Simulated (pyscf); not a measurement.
PySCF, gas phase, ωB97X-D3(BJ)/def2-SVP geometries. Correlated levels are frozen-core, on RHF or UHF. ΔMP2 is the change of the MP2 total energy from the triple- to the quadruple-zeta basis.

Estimate the classical barrier height and the reaction energy of H₂C=CH–CH=OH⁺ -> H₂C=C=CH–OH₂⁺ at CCSD(T)/def2-TZVPP + ΔMP2(QZVPP). The step runs on the singlet surface, breaks C–H and forms H–O; take the reactant's lowest minimum found as zero.

ΔE‡ = 80.0 kcal/mol, ΔE = +39.3 kcal/mol. Zero-point energy shifts the barrier by -5.4 kcal/mol. It is a hydrogen shift, with an imaginary mode of 1834i cm⁻¹. One saddle was located; it need not be the lowest between these sides. The CCSD(T) − MP2 part came from the unnamed code, without density fitting, on the same reference.
